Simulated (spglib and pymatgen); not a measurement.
## NaFeH8(NF3)2 in Fm-3m

Space group Fm-3m (No. 225); a = 8.603 Å, b = 8.603 Å, c = 8.603 Å, α = 90.00°, β = 90.00°, γ = 90.00°

```tsv
atom	site	symmetry	x	y	z
Na	4b	m-3m	0.5000	0.5000	0.5000
Fe	4a	m-3m	0.0000	0.0000	0.0000
H	32f	.3m	0.1809	0.1809	0.1809
N	8c	-43m	0.2500	0.2500	0.2500
F	24e	4m.m	0.0000	0.0000	0.2207
```

Problem. How many optical modes are there at Γ, of which symmetry, and which show in IR and Raman spectra?

Solution. Point group m-3m, 18 atoms in the primitive cell, 54 modes. Γ = 2A1g + 2Eg + 2T1g + 4T2g + A2u + Eu + 7T1u + 2T2u. Acoustic: T1u. IR active: 6T1u. Raman active: 2A1g + 2Eg + 4T2g. Silent: 2T1g + A2u + Eu + 2T2u. (Labels as in phonopy's character tables, standard setting.)

Structure: Materials Project mp-1105542, relaxed with DFT. Worked out with spglib and pymatgen to 0.01 Å.
